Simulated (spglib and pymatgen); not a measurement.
**MgMnO₃: a form to analyse**

Space group R-3, hexagonal axes (No. 148); a = b = 4.934 Å, c = 13.696 Å, α = β = 90.00°, γ = 120.00°

| atom | site | symmetry | x | y | z |
|---|---|---|---|---|---|
| Mg | 6c | 3. | 0.0000 | 0.0000 | 0.1406 |
| Mn | 6c | 3. | 0.0000 | 0.0000 | 0.3422 |
| O | 18f | 1 | 0.3753 | 0.0175 | 0.0778 |

List the spots of the zero-order Laue zone for the beam along [110].

one of each Friedel pair, out to 0.77 1/Å (kinematic intensities, thin crystal, no double diffraction; above 0.5 % of the strongest):

```csv
hkl,g (1/Å),d (Å),I (%)
003,0.219,4.565,30
1 -1 -1,0.245,4.079,4.9
1 -1 2,0.276,3.625,33
1 -1 -4,0.374,2.672,59
1 -1 5,0.434,2.306,4.6
2 -2 -2,0.490,2.040,1.8
2 -2 4,0.552,1.813,46
1 -1 -7,0.562,1.779,0.7
2 -2 -5,0.594,1.685,7.1
1 -1 8,0.629,1.589,3.5
009,0.657,1.522,3.4
2 -2 7,0.693,1.443,5.4
3 -3 0,0.702,1.424,100
3 -3 3,0.735,1.360,5.7
3 -3 -3,0.735,1.360,6.6
1 -1 -10,0.767,1.304,24
```

Coordinates from mp-770618 of the Materials Project (computed, not measured). Worked out with spglib and pymatgen to 0.01 Å.
